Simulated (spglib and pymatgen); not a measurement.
Space group P4/nmm, origin choice 1 (No. 129); a = b = 4.633 Å, c = 9.806 Å, α = β = γ = 90.00°

| atom | site | symmetry | x | y | z |
|---|---|---|---|---|---|
| Ba | 2c | 4mm | 0.5000 | 0.0000 | 0.3595 |
| Cd | 2a | -4m2 | 0.0000 | 0.0000 | 0.0000 |
| Sb | 2c | 4mm | 0.0000 | 0.5000 | 0.1846 |
| F | 2b | -4m2 | 0.5000 | 0.5000 | 0.5000 |

The cell is strained by +2 % along [110]; perpendicular directions and fractional coordinates are kept.

### Question
Give the symmetry of the changed crystal and its independent sites.

### Answer
Orthorhombic, point group mmm (order 8, from 16), Pearson symbol oS16. Sites in one of the equivalent settings:

Space group Cmme (No. 67); a = 6.552 Å, b = 6.683 Å, c = 9.806 Å, α = β = γ = 90.00°

```
atom  site  symmetry       x       y       z
----  ----  --------  ------  ------  ------
Ba      4g       mm2  0.0000  0.2500  0.3595
Cd      4a       222  0.2500  0.0000  0.0000
Sb      4g       mm2  0.0000  0.7500  0.1846
F       4b       222  0.2500  0.5000  0.5000
```

The structure is the DFT-relaxed one (GGA, GGA+U or r2SCAN) of Materials Project entry mp-1078693. (spglib and pymatgen; tolerance 0.01 Å.)
